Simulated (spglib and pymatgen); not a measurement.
Total pair distribution g(r) of the ideal crystal, all pairs weighted alike, broadened by a Gaussian of σ = 0.08 Å:

(r (Å), g(r)): (2.1, 0.00); (2.2, 0.01); (2.3, 0.23); (2.4, 1.70); (2.5, 2.61); (2.6, 0.85); (2.7, 0.06); (2.8, 0.10); (2.9, 1.03); (3.0, 2.91); (3.1, 2.65); (3.2, 1.76); (3.3, 2.51); (3.4, 2.01); (3.5, 0.69); (3.6, 0.11); (3.7, 0.01); (3.8, 0.00); (3.9, 0.03); (4.0, 0.27); (4.1, 1.23); (4.2, 3.07); (4.3, 2.14); (4.4, 0.67); (4.5, 0.68); (4.6, 0.89); (4.7, 0.57); (4.8, 0.39); (4.9, 0.70); (5.0, 0.38); (5.1, 0.59); (5.2, 1.50); (5.3, 1.66); (5.4, 1.55); (5.5, 0.96); (5.6, 0.22); (5.7, 0.11); (5.8, 0.73); (5.9, 1.56); (6.0, 1.42)

Question: Pick the candidate that matches the pair distribution.
(A) SmZnGe, P6₃/mmc (No. 194), a = b = 4.2297 Å, c = 16.3131 Å, α = β = 90.00°, γ = 120.00°
(B) SmZnPd, P-62m (No. 189), a = b = 7.3332 Å, c = 3.9214 Å, α = β = 90.00°, γ = 120.00°
(C) Sm2(Zn2Ge)3, P-62m (No. 189), a = b = 7.5640 Å, c = 4.0423 Å, α = β = 90.00°, γ = 120.00°
(D) ZnGeO3, R-3, hexagonal axes (No. 148), a = b = 5.0454 Å, c = 14.0826 Å, α = β = 90.00°, γ = 120.00°

Answer: A, SmZnGe, P6₃/mmc (No. 194), a = b = 4.2297 Å, c = 16.3131 Å, α = β = 90.00°, γ = 120.00°

Other candidates: Sm2(Zn2Ge)3, DFT-relaxed, Materials Project mp-11668; SmZnPd, DFT-relaxed, Materials Project mp-1080449; ZnGeO3, DFT-relaxed, Materials Project mp-8285.

Structure: Materials Project mp-1208849, relaxed with DFT. (spglib and pymatgen; tolerance 0.01 Å.)
